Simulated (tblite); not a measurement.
Br3Si, charge +1, singlet, geometry from GFN2-xTB (a state made from the parent by changing its charge); GFN1-xTB run with tblite.

tblite was given this input:
```
$ tblite run mol.xyz --method gfn1 --charge 1 --spin 0 --spin-polarized --json tblite.json --no-restart

# file mol.xyz
4

Br     2.01702864    -0.73388577     0.00999544
Si     0.00017420     0.00030098    -0.01683705
Br    -1.64382265    -1.37963243    -0.03942368
Br    -0.37327567     2.11339781     0.03616306
```

Q: What does tblite print? Leave out banner, timings and long lists.

A: 
```
xTB calculator
 | screened Coulomb repulsion
 | Coulomb electrostatics
 |  * isotropic Klopman-Ohno-Mataga-Nishimoto electrostatics
 |  * onsite third-order electrostatics
 | DFT-D3(BJ) dispersion correction
 | Interactions (1)
 | [1] spin polarization

halogen bonding energy    0.0000000000000E+00 Eh
repulsion energy          8.5173914101917E-02 Eh
dispersion energy        -2.4688969524992E-03 Eh
interaction energy        0.0000000000000E+00 Eh
number of electrons       2.4000000000000E+01 e
integral cutoff           2.8146159136829E+01 bohr

------------------------------------------------------------
  cycle        total energy    energy error   density error
------------------------------------------------------------
      1     -12.97346961644  -1.3056175E+01   3.6471308E-01
      2     -12.91257563821   6.0893978E-02   2.9023202E-01
      3     -13.00431287687  -9.1737239E-02   1.9608473E-01
      4     -13.16528032508  -1.6096745E-01   1.9055631E-02
      5     -13.16601991674  -7.3959166E-04   1.2098172E-02
      6     -13.16665256698  -6.3265024E-04   2.5451630E-03
      7     -13.16668909586  -3.6528880E-05   6.6763061E-04
      8     -13.16669156129  -2.4654241E-06   9.1787248E-05
      9     -13.16669159699  -3.5698953E-08   1.0629451E-05
------------------------------------------------------------

electronic energy        -1.3249396614135E+01 Eh
total energy             -1.3166691596985E+01 Eh

Post processing:
 | Mayer-Wiberg bond orders

[Info] JSON dump of results written to 'tblite.json'
```
